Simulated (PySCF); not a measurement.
Gas-phase reaction: 2 GeH4 + 2 OH ⇌ Ge2H6 + 2 H2O

Method: PySCF energies plus ideal-gas RRHO corrections (1 bar). † marks an energy on the PBE0/def2-TZVP geometry and frequencies; other levels use their own. 6-31G* has spherical d functions here. Open shells (unrestricted): OH (multiplicity 2); the rest are closed-shell singlets. Spin-orbit splitting is ignored; it lowers the true energy and changes the entropy of OH. Ge: all electrons, no relativistic terms.

HF/6-31G* gives ΔH°(298 K) = -293 kJ.

What do HF/def2-TZVP†, PBE0/def2-QZVP†, r2SCAN/def2-TZVP† give?

HF/def2-TZVP†: -324 kJ; PBE0/def2-QZVP†: -556 kJ; r2SCAN/def2-TZVP†: -534 kJ. For scale, ΔH°(298 K) is -293 kJ at this level, -550 kJ at ωB97M-V/def2-TZVP†, and runs from -683 to -293 kJ over the 19 levels computed († marks an energy on the PBE0/def2-TZVP geometry).
